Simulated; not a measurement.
# InAg (Pm-3m): phonons and vibrational spectra

Task: relax InAg (Pm-3m), then find its harmonic phonons.

Main program and level: unnamed code; DFT PBEsol, scalar-relativistic, plane waves, PAW; PAW set soft_1.

**1. Set-up**

Symmetry: Pm-3m, No. 221, cubic system. The conventional cell has a = 3.465 Å, b = 3.465 Å, c = 3.465 Å, α = 90.00°, β = 90.00°, γ = 90.00°. In has 8 Ag at 3.00 Å nearest. Nearest to Ag lie 8 In at 3.00 Å. Farther neighbours are not listed.

As a file:

```cif
data_structure
_symmetry_space_group_name_H-M 'P 1'
_symmetry_Int_Tables_number 1
_cell_length_a 3.4648
_cell_length_b 3.4648
_cell_length_c 3.4648
_cell_angle_alpha 90.000
_cell_angle_beta 90.000
_cell_angle_gamma 90.000
_cell_volume 41.59
loop_
_atom_site_label
_atom_site_type_symbol
_atom_site_fract_x
_atom_site_fract_y
_atom_site_fract_z
_atom_site_occupancy
In1 In 0.50000 0.50000 0.50000 1
Ag2 Ag 0.00000 0.00000 0.00000 1
```

**2. Bringing the structure to rest**

The cell and atoms are relaxed, since residual forces and stress would shift the frequencies.

The input, input.yaml:

```yaml
crystal:
  lattice:
    - [3.46478866, 0.0, 0.0]
    - [0.0, 3.46478866, 0.0]
    - [0.0, 0.0, 3.46478866]
  atoms:
    - { symbol: In, position: [0.5, 0.5, 0.5] }
    - { symbol: Ag, position: [0.0, 0.0, 0.0] }
kpoints:
  mp_grid: { grid: [12, 12, 12] }
hamiltonian:
  xc: pbesol
  pseudopotentials: { kind: paw, paw: { folder: soft_1 }, xc_functional: pbe }
scf:
  occupations: { method: gaussian, width: 0.1 }
output:
  forces: true
  stress: true
  eigenvalues: true
relax:
  adjacent_minimum: "off"
  f_tol: 0.005
  max_steps: 80
  cell: { stress_tol: 0.05 }
```

Launch:

```bash
$ dft run input.yaml --threads 4 --pin off --max-ram 10240MiB --backend cpu --events-out ev --progress --plain --runs-dir out
```

Numbers of over 12 decimals in the logs are rounded to 6 here.

What it wrote:

```text
Engine: dft, aarch64-unknown-linux-gnu
Pseudopotentials: kind: paw
Pseudopotential: In, paw, valence charge 13, recommended cutoff 420 eV (normal), soft_1/In.paw
Pseudopotential: Ag, paw, valence charge 19, recommended cutoff 420 eV (normal), soft_1/Ag.paw
Functional definition: PBEsol
  exchange = pbesol_x
  correlation = pbesol_c
Crystal: 2 atoms, lattice volume = 41.594 Å³
Basis set: ecut = 420 eV, 799 PW (Γ), exchange–correlation on 48×48×48 points (8 copies of the dense FFT grid, shifted against one another)
Bands: 20, of which v1, the nominal top of the filled ones, is band 16 counted from 1 (15 counted from 0)
Symmetry: 48 space group operations
Space group: Pm-3m (ITA 221), of the structure as read, at distance tolerance 3.5e-5 Å
k-points: 84 of 1728
Non-local potential: In, projectors of the file, l = 0: 2, l = 1: 2, l = 2: 2, l = 3: 1
Non-local potential: Ag, projectors of the file, l = 0: 3, l = 1: 2, l = 2: 2, l = 3: 1
PAW form: soft (Blöchl's): semilocal exchange-correlation on the pseudo side does not see the compensation charge
PAW frozen core: In, regenerated for the run's functional, and the local potential with it (the file was generated under x = pbe(κ = 0.804, μ = 0.219515), c = pbe(β = 0.066725))
PAW frozen core: Ag, regenerated for the run's functional, and the local potential with it (the file was generated under x = pbe(κ = 0.804, μ = 0.219515), c = pbe(β = 0.066725))
PAW one-centre angular grid: In, 590 points (default); XC on 64 Gauss nodes
PAW one-centre angular grid: Ag, 590 points (default); XC on 64 Gauss nodes
Initial density: superposition of atomic densities (chi_scale 0.1, normalization cell, long waves kept (reshape's long-wave potential 0.00 eV rms))
Initial wavefunctions: pseudopotential atomic-orbital guess
Functional: x = pbesol(κ = 0.804, μ = 0.123457), c = pbesol(β = 0.046)
SCF iter   1: F=—  HF=-13048.444635 eV  |F-HF|=—  |Δ(HF+E_count)|=         —  Δρ=7.80e-2  dr2=3.20e0  ethr=3.10e-3  ⟨swp⟩=5.8  Hψ=7235  notcnv=0
preconditioner: auto → Kerker (q_TF=auto, 2.612 Å⁻¹)  [metal: Δε(μ)=0.013 eV  Ē_g=13.209 eV  σ=0.100 eV  W_gap=0.07  n_scr=18 (ndim 8)  ℏωp=28.2 eV  f_vac=0.000  D(μ)=0.99/eV (n_scr^D=6)]
SCF iter   2: F=—  HF=-13047.749170 eV  |F-HF|=—  |Δ(HF+E_count)|=   6.95e-1  Δρ=1.94e-2  dr2=1.59e-1  ethr=3.10e-3  ⟨swp⟩=2.0  Hψ=3761  notcnv=0  defer=11
SCF iter   3: F=—  HF=-13047.709493 eV  |F-HF|=—  |Δ(HF+E_count)|=   3.97e-2  Δρ=1.05e-2  dr2=4.31e-2  ethr=4.96e-4  ⟨swp⟩=1.0  Hψ=2274  notcnv=0  defer=11
SCF iter   4: F=—  HF=-13047.701905 eV  |F-HF|=—  |Δ(HF+E_count)|=   7.59e-3  Δρ=2.37e-3  dr2=1.36e-3  ethr=1.35e-4  ⟨swp⟩=2.3  Hψ=2528  notcnv=0  defer=11
SCF iter   5: F=—  HF=-13047.701982 eV  |F-HF|=—  |Δ(HF+E_count)|=   7.74e-5  Δρ=3.89e-4  dr2=3.57e-5  ethr=4.24e-6  ⟨swp⟩=2.3  Hψ=3454  notcnv=0  defer=12
SCF iter   6: F=—  HF=-13047.702023 eV  |F-HF|=—  |Δ(HF+E_count)|=   4.07e-5  Δρ=1.40e-4  dr2=6.76e-6  ethr=1.12e-7  ⟨swp⟩=2.0  Hψ=2365  notcnv=0  defer=12
SCF iter   7: F=—  HF=-13047.702023 eV  |F-HF|=—  |Δ(HF+E_count)|=   5.63e-7  Δρ=2.33e-5  dr2=2.19e-7  ethr=2.11e-8  ⟨swp⟩=2.1  Hψ=2656  notcnv=0  defer=12
SCF iter   8: F=-13047.702023 eV  HF=-13047.702023 eV  |F-HF|=1.12e-9  |Δ(HF+E_count)|=   5.65e-9  Δρ=4.24e-6  dr2=6.40e-9  ethr=3.13e-10  ⟨swp⟩=5.5  Hψ=6648  notcnv=0
SCF 1 converged in 8 iterations: F = -13047.702023 eV  dr2 = 6.40e-9
  greatest PAW one-centre occupation: 1.001 electrons in one spin orbital (limit 2), on the Ag atom at site 1 (counted from 0), in its partial waves of l = 0
relax step   1: F+E_penalty+E_count = -13047.70202321 eV  Δ(F+E_penalty+E_count) = +0.000e0 eV  max|allowed force component| = 8.809e-30 eV/Å  Δτ_max = 0.0000 Å  P = -2.269 GPa  Ω = 41.594 Å³  (8 SCF iters, dr2 threshold 1.00e-7 eV, accepted)
Crystal: 2 atoms, lattice volume = 39.557 Å³
Basis set: ecut = 420 eV, 751 PW (Γ), exchange–correlation on 48×48×48 points (8 copies of the dense FFT grid, shifted against one another)
Initial density: handed on by an earlier stage of this run
Initial wavefunctions: those handed on with the density
iter 1 solved again at ethr=4.56e-5 eV; its pass at ethr=3.10e-3 eV (dr2=1.46e-2 eV) is discarded
SCF iter   1: F=—  HF=-13047.714824 eV  |F-HF|=—  |Δ(HF+E_count)|=         —  Δρ=5.23e-3  dr2=1.49e-2  ethr=4.56e-5  ⟨swp⟩=1.0  Hψ=9252  notcnv=0
preconditioner: auto → Kerker (q_TF=auto, 2.634 Å⁻¹)  [metal: Δε(μ)=0.010 eV  Ē_g=13.976 eV  σ=0.100 eV  W_gap=0.05  n_scr=18 (ndim 8)  ℏωp=28.9 eV  f_vac=0.000  D(μ)=0.90/eV (n_scr^D=6)]
SCF iter   2: F=—  HF=-13047.711386 eV  |F-HF|=—  |Δ(HF+E_count)|=   3.44e-3  Δρ=1.88e-3  dr2=1.71e-3  ethr=4.56e-5  ⟨swp⟩=2.0  Hψ=2032  notcnv=0
SCF iter   3: F=—  HF=-13047.710978 eV  |F-HF|=—  |Δ(HF+E_count)|=   4.07e-4  Δρ=9.04e-4  dr2=3.15e-4  ethr=5.35e-6  ⟨swp⟩=1.2  Hψ=1698  notcnv=0
SCF iter   4: F=—  HF=-13047.710928 eV  |F-HF|=—  |Δ(HF+E_count)|=   5.01e-5  Δρ=2.17e-4  dr2=1.16e-5  ethr=9.83e-7  ⟨swp⟩=2.0  Hψ=2216  notcnv=0
SCF iter   5: F=—  HF=-13047.710960 eV  |F-HF|=—  |Δ(HF+E_count)|=   3.16e-5  Δρ=3.85e-5  dr2=6.03e-7  ethr=3.62e-8  ⟨swp⟩=2.1  Hψ=2964  notcnv=0
SCF iter   6: F=-13047.710960 eV  HF=-13047.710960 eV  |F-HF|=3.90e-8  |Δ(HF+E_count)|=   6.66e-8  Δρ=1.37e-5  dr2=7.52e-8  ethr=6.25e-10  ⟨swp⟩=5.1  Hψ=6893  notcnv=0
SCF 2 converged in 6 iterations: F = -13047.710960 eV  dr2 = 7.52e-8
relax step   2: F+E_penalty+E_count = -13047.71095965 eV  Δ(F+E_penalty+E_count) = -8.936e-3 eV  max|allowed force component| = 6.311e-30 eV/Å  Δτ_max = 0.0000 Å  P = +1.127 GPa  Ω = 39.557 Å³  energy of the carried Pulay correction = +5.079e-4 eV  (6 SCF iters, dr2 threshold 2.00e-7 eV, accepted)
Crystal: 2 atoms, lattice volume = 40.211 Å³
iter 1 solved again at ethr=4.78e-6 eV; its pass at ethr=3.10e-3 eV (dr2=1.53e-3 eV) is discarded
SCF iter   1: F=—  HF=-13047.713281 eV  |F-HF|=—  |Δ(HF+E_count)|=         —  Δρ=1.71e-3  dr2=1.64e-3  ethr=4.78e-6  ⟨swp⟩=1.2  Hψ=9129  notcnv=0
preconditioner: auto → Kerker (q_TF=auto, 2.626 Å⁻¹)  [metal: Δε(μ)=0.031 eV  Ē_g=13.914 eV  σ=0.100 eV  W_gap=0.17  n_scr=18 (ndim 8)  ℏωp=28.7 eV  f_vac=0.000  D(μ)=0.83/eV (n_scr^D=6)]
SCF iter   2: F=—  HF=-13047.712912 eV  |F-HF|=—  |Δ(HF+E_count)|=   3.69e-4  Δρ=6.30e-4  dr2=1.95e-4  ethr=4.78e-6  ⟨swp⟩=2.0  Hψ=2052  notcnv=0
SCF iter   3: F=—  HF=-13047.712886 eV  |F-HF|=—  |Δ(HF+E_count)|=   2.58e-5  Δρ=3.00e-4  dr2=3.59e-5  ethr=6.11e-7  ⟨swp⟩=1.2  Hψ=1696  notcnv=0
SCF iter   4: F=—  HF=-13047.712880 eV  |F-HF|=—  |Δ(HF+E_count)|=   5.50e-6  Δρ=7.44e-5  dr2=1.39e-6  ethr=1.12e-7  ⟨swp⟩=2.0  Hψ=2199  notcnv=0
SCF iter   5: F=-13047.712880 eV  HF=-13047.712880 eV  |F-HF|=4.14e-8  |Δ(HF+E_count)|=   5.86e-8  Δρ=1.31e-5  dr2=7.16e-8  ethr=6.25e-10  ⟨swp⟩=5.1  Hψ=6889  notcnv=0
SCF 3 converged in 5 iterations: F = -13047.712880 eV  dr2 = 7.16e-8
relax step   3: F+E_penalty+E_count = -13047.71288013 eV  Δ(F+E_penalty+E_count) = -1.920e-3 eV  max|allowed force component| = 1.249e-30 eV/Å  Δτ_max = 0.0000 Å  P = -0.084 GPa  Ω = 40.211 Å³  energy of the carried Pulay correction = +3.422e-4 eV  (5 SCF iters, dr2 threshold 2.00e-7 eV, accepted)
[...]
relax step   4: F+E_penalty+E_count = -13047.71290422 eV  Δ(F+E_penalty+E_count) = -2.409e-5 eV  max|allowed force component| = 2.104e-30 eV/Å  Δτ_max = 0.0000 Å  P = -0.003 GPa  Ω = 40.165 Å³  energy of the carried Pulay correction = +3.538e-4 eV  (4 SCF iters, dr2 threshold 1.76e-8 eV, accepted)
Initial wavefunctions: pseudopotential atomic-orbital guess (no wavefunctions were taken with the density)
iter 1 solved again at ethr=3.61e-9 eV; its pass at ethr=3.10e-3 eV (dr2=1.16e-6 eV) is discarded
SCF iter   1: F=—  HF=-13047.712488 eV  |F-HF|=—  |Δ(HF+E_count)|=         —  Δρ=6.15e-5  dr2=3.02e-7  ethr=3.61e-9  ⟨swp⟩=4.0  Hψ=12491  notcnv=0
preconditioner: auto → Kerker (q_TF=auto, 2.627 Å⁻¹)  [metal: Δε(μ)=0.029 eV  Ē_g=13.909 eV  σ=0.100 eV  W_gap=0.16  n_scr=18 (ndim 8)  ℏωp=28.7 eV  f_vac=0.000  D(μ)=0.84/eV (n_scr^D=6)]
SCF iter   2: F=—  HF=-13047.712521 eV  |F-HF|=—  |Δ(HF+E_count)|=   3.25e-5  Δρ=2.89e-5  dr2=7.39e-8  ethr=9.43e-10  ⟨swp⟩=2.0  Hψ=2920  notcnv=0
SCF iter   3: F=—  HF=-13047.712521 eV  |F-HF|=—  |Δ(HF+E_count)|=   4.65e-8  Δρ=9.79e-6  dr2=1.12e-8  ethr=2.31e-10  ⟨swp⟩=2.0  Hψ=3017  notcnv=0
SCF iter   4: F=—  HF=-13047.712521 eV  |F-HF|=—  |Δ(HF+E_count)|=   2.49e-9  Δρ=1.16e-6  dr2=3.67e-10  ethr=3.51e-11  ⟨swp⟩=2.5  Hψ=2558  notcnv=0
SCF iter   5: F=—  HF=-13047.712521 eV  |F-HF|=—  |Δ(HF+E_count)|=    0.00e0  Δρ=4.49e-7  dr2=6.03e-11  ethr=1.15e-12  ⟨swp⟩=2.0  Hψ=2168  notcnv=0
SCF iter   6: F=-13047.712521 eV  HF=-13047.712521 eV  |F-HF|=0.00e0  |Δ(HF+E_count)|=  7.28e-12  Δρ=9.17e-8  dr2=2.62e-12  ethr=1.00e-12  ⟨swp⟩=5.0  Hψ=6973  notcnv=0
SCF 5 converged in 6 iterations: F = -13047.712521 eV  dr2 = 2.62e-12
relax step   5: F+E_penalty+E_count = -13047.71252062 eV  Δ(F+E_penalty+E_count) = +3.836e-4 eV  max|allowed force component| = 2.925e-30 eV/Å  Δτ_max = 0.0000 Å  P = +0.001 GPa  Ω = 40.165 Å³  stress off target by 1.36e-3 GPa  SCF on the basis re-selected at this cell (its energy is not comparable with the rows above)  (6 SCF iters)
basis re-selected at this cell: Δ(F+E_penalty+E_count) = +3.836e-4 eV, ΔP = +0.004 GPa vs the last step (what re-selecting the basis moved, of the pressure what is left beyond the Pulay correction that the steps carried, after the strain that the cell walked since its last selection, with what the two solves' SCF thresholds leave and, on support functions, any second-order correction that the steps lacked; it is no m [...]
SCF converged after 6 iterations
Free energy (F): -13047.712521 eV
Harris-Foulkes:  -13047.712521 eV  (|F-HF|=0.00e0)
Internal energy: -13047.708338 eV  (E = F + TS)
E sigma→0 (E₀):  -13047.710429 eV
Entropy (-TS):   -0.004183 eV (-2.092 meV/atom)
Fermi energy:    14.497831 eV
--- Per-component energies (eV) ---
  E_band       = -272.964104
  E_kinetic    = 686.077990
  E_local      = -3300.206553  (includes V_loc(G=0)·N_el)
  E_nonlocal   = 362.736107
  E_hartree    = 1522.419479
  E_xc         = -300.587664
  E_vxc        = -291.517222  (∫ρ·V_xc dr)
  E_paw        = -8024.381820  (= ΣΔE_a)
  E_vpaw       = -774.893998  (= ΣTr[D̂ρ^β])
  E_aug_tail   = 0.000526  (compensation charges beyond the density's cutoff)
  E_ewald      = -3994.325046
  E_core_change = 0.558644  (= ΣΔE_core)
  E_smearing   = -0.004183  (= −TS)
  E_closure    = 0.000000  (closes the sum)
  Σ components = -13047.712521   (vs F -13047.712521, Δ=0.00e0)
--- Forces (eV/Å), atoms counted from 1 ---
  atom   1  In    -0.00000000     0.00000000    -0.00000000
  atom   2  Ag     0.00000000    -0.00000000     0.00000000
  max |Σ_I F_I| component: 4.67e-30 eV/Å
--- Stress (GPa, compression-positive) ---
        0.001358      -0.000000       0.000000
       -0.000000       0.001358       0.000000
        0.000000       0.000000       0.001358
  P = ⅓ Tr σ = 0.0014 GPa (0.014 kbar)
--- Band table (eV; the first three rows and the last of 84) ---
  k-point 0: bands = [... 12 lower, 9.7733, 9.7733, 9.7733, 17.6075, 17.6075, 17.6075, 20.8994, 22.9316]
  k-point 1: bands = [... 12 lower, 9.7335, 9.7335, 9.7708, 16.7282, 17.7700, 17.7700, 21.3257, 22.9489]
  k-point 2: bands = [... 12 lower, 9.6289, 9.6289, 9.7641, 15.1313, 18.2413, 18.2413, 21.6991, 23.0008]
  k-point 83: bands = [... 12 lower, 10.1461, 10.1461, 13.3516, 16.8068, 16.8068, 16.8068, 16.9848, 16.9848]
--- Relaxed structure (4 steps of the walk, 4 accepted, 1 SCFs on fresh bases) ---
  F+E_penalty+E_count = -13047.71252062 eV   max|allowed force component| = 2.925e-30 eV/Å   (the final SCF, on the basis selected at the relaxed cell)
  cell:  # Å, volume = 40.1646 Å³
    - [3.424638, 0, 0]
    - [0, 3.424638, 0.0]
    - [0, 0.0, 3.424638]
  atoms:
    - { symbol: In, position: [0.5, 0.5, 0.5] }
    - { symbol: Ag, position: [0, 0, 0] }
```

Run time: 4.8 s. Hardware: 4 threads of Arm Neoverse V1, shared host; peak memory 0.39 GiB; 17 s of CPU time.

Step by step:

| step | energy less that of the first step (eV) | largest force component (eV/Å) | pressure (GPa) | volume (Å³) |
| --- | --- | --- | --- | --- |
| 1 | 0.0000 | 0.0000 | -2.27 | 41.59 |
| 2 | -0.0089 | 0.0000 | 1.13 | 39.56 |
| 3 | -0.0109 | 0.0000 | -0.08 | 40.21 |
| 4 | -0.0109 | 0.0000 | 0.00 | 40.16 |
| 5* | -0.0105 | 0.0000 | 0.00 | 40.16 |

Relaxation steps marked * repeat the geometry before them on a plane-wave basis chosen anew for their cell, so energy and pressure can jump there.

The run keeps the 48 symmetry operations that it works with, so distortions that break them were not tested.

| conventional cell, symmetrised | before | after | change |
| --- | --- | --- | --- |
| a (Å) | 3.465 | 3.425 | -1.2 % |
| b (Å) | 3.465 | 3.425 | -1.2 % |
| c (Å) | 3.465 | 3.425 | -1.2 % |
| volume (Å³/atom) | 20.80 | 20.08 | -3.4 % |

The relaxed structure:

```
In Ag
1.0
     3.42464    0.00000    0.00000
     0.00000    3.42464    0.00000
     0.00000    0.00000    3.42464
In Ag
1 1
Direct
  0.50000 0.50000 0.50000
  0.00000 0.00000 0.00000
```

This step gave:

```yaml
pressure: 0.001358 GPa
volume_per_atom: 20.08 Å³
gap_on_the_k_mesh: 0 eV
```

In this step the volume went from 20.80 to 20.08 Å³/atom.

**3. Tight relaxation**

Phonons need a cell at rest on their own settings, so the relaxation is repeated with tight tolerances on forces and stress on the k mesh and occupations of the first response run.

input.yaml, the sections that differ from step 2:

```yaml
crystal:
  lattice:
    - [3.4246377299, 0.0, 0.0]
    - [0.0, 3.4246377299, 0.0]
    - [0.0, 0.0, 3.4246377299]
  atoms:
    - { symbol: In, position: [0.5, 0.5, 0.5] }
    - { symbol: Ag, position: [0.0, 0.0, 0.0] }
scf:
  occupations: { method: methfessel_paxton, width: 0.2 }
relax:
  adjacent_minimum: "off"
  f_tol: 0.001
  max_steps: 60
  cell: { stress_tol: 0.01 }
# kpoints, hamiltonian, output: as in step 2
```

What it wrote:

```text
[...]
Crystal: 2 atoms, lattice volume = 40.165 Å³
Basis set: ecut = 420 eV, 751 PW (Γ), exchange–correlation on 48×48×48 points (8 copies of the dense FFT grid, shifted against one another)
Bands: 20, of which v1, the nominal top of the filled ones, is band 16 counted from 1 (15 counted from 0)
Symmetry: 48 space group operations
[...]
k-points: 84 of 1728
[...]
k-point 83: bands = [... 12 lower, 10.1511, 10.1511, 13.3587, 16.8134, 16.8134, 16.8134, 16.9907, 16.9907]
--- Relaxed structure (3 steps of the walk, 3 accepted, 1 SCFs on fresh bases) ---
[...]
cell:  # Å, volume = 40.1521 Å³
    - [3.424282, 0, 0]
    - [0, 3.424282, 0.0]
    - [0, 0.0, 3.424282]
  atoms:
    - { symbol: In, position: [0.500000, 0.500000, 0.500000] }
    - { symbol: Ag, position: [0, 0, 0] }
[key lines of the parts left out:]
SCF converged after 5 iterations
Free energy (F): -13047.711095 eV
Fermi energy:    14.507832 eV
P = ⅓ Tr σ = 0.0001 GPa (0.001 kbar)
```

It took 3.7 s on 4 threads; peak memory 0.38 GiB; 13 s of CPU time.

Little changed from the start: no atom moved by 0.005 Å and no cell edge by 0.1 %.

Numbers from this step:

| Item | Value |
| --- | --- |
| pressure | 5.75e-5 GPa |

The forces vanish by symmetry and the pressure is 0.000 GPa, within the tolerances set. The cell now holds 20.08 Å³/atom.

**4. Modes at Γ**

The zone centre comes first: it holds the modes that light can see, as far as symmetry allows. No field response is asked, since the mesh shows no gap.

input.yaml, the sections that differ from step 3:

```yaml
crystal:
  lattice:
    - [3.4242816456, 0.0, 0.0]
    - [0.0, 3.4242816456, 0.0]
    - [0.0, 0.0, 3.4242816456]
  atoms:
    - { symbol: In, position: [0.5, 0.5, 0.5] }
    - { symbol: Ag, position: [0.0, 0.0, 0.0] }
output:
  eigenvalues: true
phonons:
  method: dfpt
# kpoints, hamiltonian, scf: as in step 3
# relax: removed
```

What it wrote:

```text
[...]
Crystal: 2 atoms, lattice volume = 40.152 Å³
Basis set: ecut = 420 eV, 751 PW (Γ), exchange–correlation on 48×48×48 points (8 copies of the dense FFT grid, shifted against one another)
Bands: 20, of which v1, the nominal top of the filled ones, is band 16 counted from 1 (15 counted from 0)
Symmetry: 48 space group operations
k-points: 196 of 1728 (irreducible under 8 space group operations, time reversal used)
[...]
SCF iter   1: F=—  HF=-13048.487155 eV  |F-HF|=—  |Δ(HF+E_count)|=         —  Δρ=8.12e-2  dr2=3.32e0  ethr=3.10e-3  ⟨swp⟩=5.0  Hψ=16076  notcnv=0
[...]
SCF iter  10: F=-13047.711095 eV  HF=-13047.711095 eV  |F-HF|=0.00e0  |Δ(HF+E_count)|=  6.18e-11  S|Δr|=    0.00e0  Δρ=1.25e-7  dr2=9.23e-12  ethr=1.00e-12  ⟨swp⟩=5.9  Hψ=16900  notcnv=0
SCF 1 converged in 10 iterations: F = -13047.711095 eV  dr2 = 9.23e-12
[...]
DFPT response loops at Γ: preconditioner auto → Kerker (q_TF=auto, 2.627 Å⁻¹) (partly filled bands, converged f_vac=0.000); β = 1.00, the filter's whole step (`scf.mixing.beta` (0.50) is not read by the response loops under this deck's `scf.mixing.preconditioner`; to damp them name `kerker` or `kerker_dos`, under which they read `scf.mixing.beta`, and type it under 1.00, their step now; both keys bind the ground state too); Broyden in place of MSR1
SCF converged after 10 iterations
[...]
Free energy (F): -13047.711095 eV
[...]
Internal energy: -13047.710535 eV  (E = F + TS)
E sigma→0 (E₀):  -13047.710955 eV
Entropy (-TS):   -0.000560 eV (-0.280 meV/atom)
Fermi energy:    14.507832 eV
[...]
--- Band table (eV; the first three rows and the last of 196) ---
  k-point 0: bands = [... 12 lower, 9.7781, 9.7781, 9.7781, 17.6137, 17.6137, 17.6137, 20.9086, 22.9390]
  k-point 1: bands = [... 12 lower, 9.7383, 9.7383, 9.7757, 16.7344, 17.7762, 17.7762, 21.3347, 22.9563]
  k-point 2: bands = [... 12 lower, 9.6336, 9.6336, 9.7689, 15.1373, 18.2478, 18.2478, 21.7078, 23.0081]
  k-point 195: bands = [... 12 lower, 10.1511, 10.1511, 13.3587, 16.8134, 16.8134, 16.8134, 16.9907, 16.9907]
--- Phonons (Γ-DFPT): 2 representative perturbations + reference, on 196 of 1728 k-points (Σ response iterations 6) ---
  k mesh reduced under 8 symmetry operations, with k and −k counted as one. Each operation leaves every solved perturbation unchanged. A smaller set is not used because it would not reduce the number of displacements times k-points to solve
  ASR residual: 1.611e-5 → 0.000e0 eV/Å²; symmetrization residual: 1.667e-5 eV/Å²
  ASR residual per site (eV/Å²): 1.38e-5 1.61e-5
  Γ frequencies (cm⁻¹): 0.00 0.00 0.00 105.24 105.24 105.24
  non-analytic LO–TO correction: not included (Born effective charges unavailable; polar crystals: no LO–TO splitting at Γ)
```

The job ended after 11 s (4 threads; peak memory 0.71 GiB; 38 s of CPU time).

The column dr2 measures how far the density is from self-consistency, as an energy; F and HF (Harris–Foulkes) agree once it is small.

Numbers from this step:

```
sum-rule residual before enforcement                    : 1.61e-5 eV/Å²
point group                                             : m-3m
highest optical mode at the zone centre (no LO-TO term) : 105.2 cm⁻¹
lowest optical zone-centre mode                         : 105.2 cm⁻¹
```

Patterns of degenerate modes are one choice out of their space. The modes at Γ (shares of kinetic energy by element, %):

| mode | frequency (cm⁻¹) | symmetry | In % | Ag % |
| --- | --- | --- | --- | --- |
| 1 | 0.0 | acoustic | 52 | 48 |
| 2 | 0.0 | acoustic | 52 | 48 |
| 3 | 0.0 | acoustic | 52 | 48 |
| 4 | 105.2 | T1u | 48 | 52 |
| 5 | 105.2 | T1u | 48 | 52 |
| 6 | 105.2 | T1u | 48 | 52 |

Displacements in mode 6 (105.2 cm⁻¹), the largest set to 1:
```
In1  0.00  0.00 -0.94
Ag2  0.00  0.00  1.00
```

Before it was imposed, the acoustic sum rule was missed by 1.6e-5 eV/Å². Small misses are needed for a sound result but don't prove that mesh and cutoff are converged. The lowest optical mode is real, 105 cm⁻¹.

(Part 1 of 2 ends here.)

[Logs are printed without paths, hosts, clocks, repeated set-up lines and the standing remarks that a program may print on its own settings, such as how far it seeks lower states.]

[Hosts, paths, dates, database ids (printed as entryN), source tags and the programs' standing remarks are cut or masked in the printed files.]
